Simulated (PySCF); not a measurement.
Gas-phase reaction: 2 CH3CF3 + 2 CH2CF2 ⇌ 2 C2HF5 + C4H8 (trans-2-butene)

Energies from PySCF, thermal terms from the rigid-rotor harmonic-oscillator model, ideal gas at 1 bar. † marks an energy on the PBE0/def2-TZVP geometry and frequencies; other levels use their own. MP2 and CCSD(T) freeze the core. 6-31G* has spherical d functions here. All species are closed-shell singlets. B3LYP is the form with VWN-RPA correlation. MP2 isn't extrapolated to the basis-set limit. CCSD(T) isn't extrapolated to the basis-set limit.

B3LYP/6-31G* gives ΔH°(298 K) = -27 kJ.

Problem. What do CCSD(T)/def2-SVP†, PBE0/def2-QZVP†, MP2/def2-SVP† give?

Solution. CCSD(T)/def2-SVP†: -43 kJ; PBE0/def2-QZVP†: -24 kJ; MP2/def2-SVP†: -46 kJ. For scale, ΔH°(298 K) is -27 kJ at this level, -27 kJ at ωB97M-V/def2-TZVP†, and runs from -46 to 42 kJ over the 19 levels computed († marks an energy on the PBE0/def2-TZVP geometry).
